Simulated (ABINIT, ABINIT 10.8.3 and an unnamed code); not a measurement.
# Excitons of KCaCl3 (Pm-3m): kernels and approximations

Aim: the absorption spectrum of KCaCl3 (Pm-3m) with electron-hole interaction, and what each part of the kernel does.

Program: ABINIT 10.8.3 and the unnamed code. Level of theory: PBEsol and many-body steps on it, plane waves. Results are calculated unless marked as measured.

This is a report of a sequence of runs, with most program output left out.

### 1. Set-up

Symmetry: Pm-3m, No. 221, cubic system. The conventional cell has a = 5.394 Å, b = 5.394 Å, c = 5.394 Å, α = 90.00°, β = 90.00°, γ = 90.00°. Nearest to K lie 12 Cl at 3.81 Å. Nearest to Ca lie 6 Cl at 2.70 Å. Cl has 2 Ca at 2.70 Å and 4 K at 3.81 Å nearest. Farther neighbours and most contacts between anions are not listed.

The cell and positions are those that the Materials Project relaxed with its own functionals (PBE, PBE+U or r2SCAN), kept fixed.

### 2. Empty states on the mesh, 2×2×2 mesh, 104 bands

This step: ABINIT 10.8.3; DFT, PBEsol, plane waves, norm-conserving pseudopotentials.

The sums over transitions need many empty states on a uniform mesh; this step solves for them.

Contents of run.abi:

```
acell 3*1.0 Angstrom
rprim 
  5.393523000000 0.000000000000 0.000000000000
  0.000000000000 5.393523000000 0.000000000000
  0.000000000000 0.000000000000 5.393523000000
ntypat 3
znucl 19 20 17
natom 5
typat 1 2 3 3 3
xred 
  0.000000000000 0.000000000000 0.000000000000
  0.500000000000 0.500000000000 0.500000000000
  0.000000000000 0.500000000000 0.500000000000
  0.500000000000 0.000000000000 0.500000000000
  0.500000000000 0.500000000000 0.000000000000
pp_dirpath "pseudos"
pseudos "K.upf, Ca.upf, Cl.upf"
ecut 33
ngkpt 2 2 2
nshiftk 1
shiftk 0 0 0
kptopt 1
chksymbreak 0
iscf -2
irdden 1
istwfk *1
nband 104
nbdbuf 8
tolwfr 1e-09
nstep 60
prtvol 0
indata_prefix "in"
outdata_prefix "out"
tmpdata_prefix "tmp"
```

Run with:

```bash
OMP_NUM_THREADS=1 mpirun -n 4 abinit run.abi > log
```

Numbers from this step:

```yaml
gap: 4.647 eV
k_of_the_valence_top: 0.5, 0.5, 0.5
k_of_the_conduction_bottom: 0, 0, 0
least_direct_gap: 4.936 eV
k_points_computed: 4
lowest_point_of_the_top_converged_band_above_the_valence_top: 30.00 eV
```

On this mesh the gap is 4.647 eV.

The density comes from a self-consistent run that is not shown.

### 3. Screening, 2×2×2 mesh, 96 bands, screening to 98 eV

The RPA dielectric matrix is built and inverted for each q.

This step: RPA screening on PBEsol, plane waves, norm-conserving pseudopotentials.

Changes to run.abi since step 2:

```diff
@@ -23,10 +23,11 @@
 chksymbreak 0
-iscf -2
-irdden 1
 istwfk *1
-nband 104
-nbdbuf 8
-tolwfr 1e-09
-nstep 60
-prtvol 0
+occopt 1
+irdwfk 1
+optdriver 3
+nband 96
+ecuteps 3.6
+inclvkb 2
+awtr 1
+symchi 1
 indata_prefix "in"
```

Numbers from this step:

```
ε∞ with local fields, on this mesh, along the program's q direction : 2.546
the same without local fields                                       : 2.995
plasma frequency                                                    : 18.75 eV
plane waves in the screening matrix                                 : 341
```

Local fields lower ε∞ by 15 %. On a Γ-centred mesh this coarse the value itself is usually too large, while a short band sum pulls it down.

### 4. Self-energy, 2×2×2 mesh, 96 bands, screening to 98 eV

The self-energy is evaluated for the states that the input lists, and the levels follow from it, in one-shot runs by the linearised quasiparticle equation.

This step: G0W0 on PBEsol, plane waves, norm-conserving pseudopotentials.

Changes to run.abi since step 3:

```diff
@@ -26,8 +26,17 @@
 irdwfk 1
-optdriver 3
+optdriver 4
 nband 96
+gwcalctyp 0
+ecutsigx 33
+symsigma 1
+nkptgw 2
+kptgw 
+  0.5000000000 0.5000000000 0.5000000000
+  0.0000000000 0.0000000000 0.0000000000
+bdgw 
+  18 24
+  18 24
 ecuteps 3.6
-inclvkb 2
-awtr 1
-symchi 1
+irdscr 1
+ppmodel 1
 indata_prefix "in"
```

This step gave:

* G0W0 gap on the points computed: 7.041 eV
* starting gap on the mesh: 4.647 eV
* k of the valence top: 0.5, 0.5, 0.5
* k of the conduction bottom: 0, 0, 0
* least direct G0W0 gap on the computed points: 7.343 eV

The gap on the mesh goes from 4.65 eV to 7.04 eV, a correction of +2.39 eV.

The gap opens by 2.394 eV; the next steps shift the empty bands rigidly by 2.394 eV.

### 5. Excitons

Optical absorption needs the electron-hole interaction, solved here in a basis of vertical transitions on the mesh.

This step: Bethe-Salpeter equation on PBEsol with a scissors shift, plane waves, norm-conserving pseudopotentials.

Changes to run.abi since step 4:

```diff
@@ -26,17 +26,17 @@
 irdwfk 1
-optdriver 4
-nband 96
-gwcalctyp 0
-ecutsigx 33
-symsigma 1
-nkptgw 2
-kptgw 
-  0.5000000000 0.5000000000 0.5000000000
-  0.0000000000 0.0000000000 0.0000000000
-bdgw 
-  18 24
-  18 24
+optdriver 99
+bs_calctype 1
+mbpt_sciss 2.394 eV
+bs_loband 12
+nband 33
+bs_exchange_term 1
+bs_coulomb_term 11
+bs_coupling 0
+bs_algorithm 1
+bs_freq_mesh 0 13 0.1 eV
+zcut 0.15 eV
 ecuteps 3.6
+ecutwfn 16.5
+inclvkb 2
 irdscr 1
-ppmodel 1
 indata_prefix "in"
```

Numbers from this step:

| Quantity | Value |
| --- | --- |
| direct gap of the transition levels | 7.330 eV |
| transitions in the window | 936 |
| first strong exciton (over a fiftieth of the strongest listed) | 5.936 eV |
| lowest state | 5.936 eV |
| binding of the lowest state below the direct gap | 1.394 eV |
| Coulomb term of one mesh cell | 1.489 eV |

The binding is 0.94 times the screened Coulomb term of one mesh cell (1.49 eV), so it is not shown settled.

The lowest state lies at 5.936 eV, 1.394 eV under the direct gap.

Lines within 3 meV are set at the lowest of them, and the highest group, which the list may cut short, is left out. Exciton lines, with heights relative to the strongest:

| position (eV) | lines merged | oscillator strength, relative |
| --- | --- | --- |
| 5.936 | 3 | 100 |
| 6.141 | 3 | 0.0 |
| 6.496 | 3 | 0.0 |
| 6.550 | 3 | 65 |
| 6.659 | 2 | 0.0 |
| 6.689 | 1 | 0.0 |

The ε₂ has structure finer than the step of the table below, so its rows give means over 0.25 eV, whole bins alone (the curve runs from 0 to 13 eV). Peaks (eV: height): BSE 5.900: 5.08, 6.600: 3.70, 7.600: 9.03, 10.200: 2.14; no electron-hole interaction 7.300: 2.00, 8.500: 4.03, 9.700: 6.10, 10.500: 4.11, 11.500: 3.47; Kohn-Sham, no shift 4.900: 1.96, 6.100: 4.08, 7.300: 6.12, 8.100: 4.09, 9.100: 3.45.

Mean over the three Cartesian directions of q; broadening 0.15 eV; transition window only. Limits: finite bands, cutoff and mesh; coarse k mesh; exciton not shown settled in the k mesh. ε₂ against photon energy; means over each step:

| photon energy (eV) | BSE | no electron-hole interaction | Kohn-Sham, no shift |
| --- | --- | --- | --- |
| 0.25 | 0.00176 | 8.0e-4 | 0.002 |
| 0.50 | 0.00360 | 0.00161 | 0.00400 |
| 0.75 | 0.00546 | 0.00243 | 0.00611 |
| 1.00 | 0.00741 | 0.00328 | 0.00831 |
| 1.25 | 0.00952 | 0.00415 | 0.0107 |
| 1.50 | 0.0117 | 0.00508 | 0.0133 |
| 1.75 | 0.0142 | 0.00601 | 0.0162 |
| 2.00 | 0.0170 | 0.00707 | 0.0195 |
| 2.25 | 0.0201 | 0.00816 | 0.0233 |
| 2.50 | 0.0236 | 0.00935 | 0.0278 |
| 2.75 | 0.0278 | 0.0106 | 0.0333 |
| 3.00 | 0.0328 | 0.0121 | 0.0401 |
| 3.25 | 0.0388 | 0.0136 | 0.0491 |
| 3.50 | 0.0462 | 0.0154 | 0.0612 |
| 3.75 | 0.0557 | 0.0174 | 0.0791 |
| 4.00 | 0.0682 | 0.0198 | 0.108 |
| 4.25 | 0.0853 | 0.0224 | 0.165 |
| 4.50 | 0.110 | 0.0256 | 0.321 |
| 4.75 | 0.148 | 0.0294 | 1.01 |
| 5.00 | 0.216 | 0.0340 | 1.57 |
| 5.25 | 0.353 | 0.0397 | 0.692 |
| 5.50 | 0.754 | 0.0471 | 0.690 |
| 5.75 | 2.55 | 0.0570 | 1.63 |
| 6.00 | 4.08 | 0.0710 | 3.35 |
| 6.25 | 2.11 | 0.0924 | 2.35 |
| 6.50 | 3.21 | 0.130 | 1.37 |
| 6.75 | 2.62 | 0.212 | 2.68 |
| 7.00 | 2.34 | 0.495 | 3.62 |
| 7.25 | 2.56 | 1.49 | 5.31 |
| 7.50 | 6.74 | 1.15 | 4.24 |
| 7.75 | 6.05 | 0.597 | 3.26 |
| 8.00 | 2.97 | 0.947 | 3.91 |
| 8.25 | 2.51 | 2.36 | 3.44 |
| 8.50 | 2.36 | 3.41 | 2.78 |
| 8.75 | 2.80 | 1.62 | 2.80 |
| 9.00 | 2.17 | 1.66 | 2.97 |
| 9.25 | 1.40 | 3.33 | 3.11 |
| 9.50 | 0.962 | 4.16 | 2.44 |
| 9.75 | 1.23 | 5.32 | 1.55 |
| 10.00 | 1.52 | 3.54 | 0.873 |
| 10.25 | 2.02 | 3.53 | 0.551 |
| 10.50 | 1.48 | 3.91 | 0.793 |
| 10.75 | 0.862 | 3.05 | 0.830 |
| 11.00 | 0.736 | 2.76 | 0.569 |
| 11.25 | 0.483 | 2.78 | 0.369 |
| 11.50 | 0.447 | 3.19 | 0.280 |
| 11.75 | 0.729 | 2.90 | 0.203 |
| 12.00 | 0.496 | 1.99 | 0.0979 |
| 12.25 | 0.373 | 1.27 | 0.0656 |
| 12.50 | 0.254 | 0.672 | 0.0510 |
| 12.75 | 0.204 | 0.589 | 0.0420 |

### 6. Triplet (no exchange term)

Changes to run.abi since step 5:

```diff
@@ -30,4 +30,4 @@
 bs_loband 12
-nband 33
-bs_exchange_term 1
+nband 28
+bs_exchange_term 0
 bs_coulomb_term 11
@@ -35,3 +35,3 @@
 bs_algorithm 1
-bs_freq_mesh 0 13 0.1 eV
+bs_freq_mesh 0 11 0.1 eV
 zcut 0.15 eV
```

The lowest triplet lies at 5.879 eV; without spin-orbit coupling triplets are dark, so no spectrum is read.

### 7. Beyond Tamm-Dancoff

Changes to run.abi since step 6:

```diff
@@ -31,5 +31,5 @@
 nband 28
-bs_exchange_term 0
+bs_exchange_term 1
 bs_coulomb_term 11
-bs_coupling 0
+bs_coupling 1
 bs_algorithm 1
```

This step gave:

- direct gap of the transition levels: 7.330 eV
- transitions in the window: 576
- lowest state: 5.94 eV
- binding of the lowest state below the direct gap: 1.390 eV
- Coulomb term of one mesh cell: 1.489 eV

The binding is 0.93 times the screened Coulomb term of one mesh cell (1.49 eV), so it is not shown settled.

The lowest state lies at 5.940 eV, 1.390 eV under the direct gap.

### 8. Dielectric constant by perturbation theory

This step: unnamed code; DFT, PBEsol, linear response to an electric field, plane waves, PAW.

ε∞ sets how strongly the crystal screens. Perturbation theory gives it with local fields and without a sum over empty bands.

Contents of input.yaml:

```yaml
crystal:
  lattice:
    - [5.393523, 0.0, 0.0]
    - [0.0, 5.393523, 0.0]
    - [0.0, 0.0, 5.393523]
  atoms:
    - { symbol: K, position: [0.0, 0.0, 0.0] }
    - { symbol: Ca, position: [0.5, 0.5, 0.5] }
    - { symbol: Cl, position: [0.0, 0.5, 0.5] }
    - { symbol: Cl, position: [0.5, 0.0, 0.5] }
    - { symbol: Cl, position: [0.5, 0.5, 0.0] }
kpoints:
  mp_grid: { grid: [4, 4, 4] }
hamiltonian:
  xc: pbesol
scf:
  occupations: { method: fixed }
dielectric: {}
```

Run with:

```bash
dft run input.yaml --threads 4 --pin off --max-ram 5529MiB --backend cpu --events-out ev --progress --plain --runs-dir out
```

Run time: 25 s. Hardware: 4 threads; peak memory 0.68 GiB; 88 s of CPU time.

The field response gives a mean ε∞ of 2.58, which the model screening below takes as its input.

### 9. Model screening

This step: ABINIT 10.8.3; Bethe-Salpeter equation on PBEsol with a scissors shift, plane waves, norm-conserving pseudopotentials.

Changes to run.abi since step 7:

```diff
@@ -30,8 +30,8 @@
 bs_loband 12
-nband 28
+nband 33
 bs_exchange_term 1
-bs_coulomb_term 11
-bs_coupling 1
-bs_algorithm 1
-bs_freq_mesh 0 11 0.1 eV
+bs_coulomb_term 21
+bs_coupling 0
+bs_algorithm 2
+bs_freq_mesh 0 13 0.1 eV
 zcut 0.15 eV
@@ -40,3 +40,6 @@
 inclvkb 2
-irdscr 1
+mdf_epsinf 2.58
+irdden 1
+bs_haydock_niter 300
+bs_haydock_tol -0.02 0
 indata_prefix "in"
```

Run with:

```bash
OMP_NUM_THREADS=1 mpirun -n 4 abinit run.abi > log
```

This step gave:

| Item | Value |
| --- | --- |
| direct gap of the transition levels | 7.330 eV |
| transitions in the window | 936 |
| Coulomb term of one mesh cell | 1.471 eV |

### 10. Two recursion steps

Changes to run.abi since step 9:

```diff
@@ -30,8 +30,8 @@
 bs_loband 12
-nband 33
+nband 25
 bs_exchange_term 1
-bs_coulomb_term 21
+bs_coulomb_term 11
 bs_coupling 0
 bs_algorithm 2
-bs_freq_mesh 0 13 0.1 eV
+bs_freq_mesh 0 10 0.1 eV
 zcut 0.15 eV
@@ -40,6 +40,4 @@
 inclvkb 2
-mdf_epsinf 2.58
-irdden 1
-bs_haydock_niter 300
-bs_haydock_tol -0.02 0
+irdscr 1
+bs_haydock_niter 2
 indata_prefix "in"
```

The run ended normally, though the input holds a fault or crude settings.

The fault put into this input: two recursion steps.

### 11. The runs together

```
                       run   mesh  transitions  broadening (eV)  direct gap (eV)  lowest state (eV)  binding (eV)  mesh cell's term (eV)  tallest peak (eV)  height
                  excitons  2×2×2          936             0.15            7.330              5.936         1.394                  1.489               7.60    9.03
triplet (no exchange term)  2×2×2          576             0.15            7.330              5.879         1.451                  1.489                  -       -
       beyond Tamm-Dancoff  2×2×2          576             0.15            7.330              5.940         1.390                  1.489               7.60    9.02
           model screening  2×2×2          936             0.15            7.330                  -             -                  1.471               7.70    8.44
```

### 12. Summary of results

```
excitons                   : lowest state 5.936 eV (not settled in the k mesh)
triplet (no exchange term) : lowest state 5.879 eV (not settled in the k mesh)
beyond Tamm-Dancoff        : lowest state 5.940 eV (not settled in the k mesh)
model screening            : tallest peak 7.7 eV
```

**Reading.** On the 2×2×2 mesh the lowest exciton lies at 5.936 eV, 1.394 eV below the direct gap; one cell of the mesh carries a screened Coulomb term of 1.49 eV, so this binding is not shown settled. Triplet (no exchange term), against «excitons (2×2×2)»: the lowest state moves by −0.057 eV (keys changed: nband, bs_exchange_term and bs_freq_mesh). Triplets are dark. Beyond Tamm-Dancoff, against «excitons (2×2×2)»: the lowest state stays within 0.01 eV (keys changed: nband, bs_coupling and bs_freq_mesh). Model screening, against «excitons (2×2×2)»: the tallest peak goes from 7.60 eV to 7.70 eV (keys changed: bs_coulomb_term, bs_algorithm, irdscr, mdf_epsinf, irdden, bs_haydock_niter and bs_haydock_tol). For «beyond Tamm-Dancoff» the program prints the energy to 0.01 eV alone, so further digits and smaller shifts mean nothing. A rigid shift treats all transitions alike. In the G0W0 table the openings from the upper filled bands to the empty bands at the same k run from +2.41 to +3.89 eV (median +3.09), where the shift is +2.39 eV, so peaks stand off by such differences. Lines within a few meV of each other can be one level split by numerical noise, or distinct levels. Screening is static and electronic alone, and only transitions inside the band window count. The 2×2×2 mesh is coarse for this cell, which bears on the long-range parts of exchange and screening.

[Paths, hosts, dates, memory and timing lines, banners, echoed tables and standing remarks are left out of the program output.]

[Logs are printed without paths, hosts, clocks, repeated set-up lines and the standing remarks that a program may print on its own settings, such as how far it seeks lower states.]

[Runs of the session that timed out or met a known fault of the program may be left out.]

[Hosts, paths, dates, database ids (printed as entryN), source tags and the programs' standing remarks are cut or masked in the printed files.]

[G0W0 gaps are taken among the corrected bands and points alone; a level outside them can change the order at an edge.]

[Where the unnamed code stands beside ABINIT at settings called matched, ABINIT's density can come from a denser mesh and the files from another edition; pairs whose starting gaps differed by over 0.03 eV were left out, so agreement reads better than it is.]
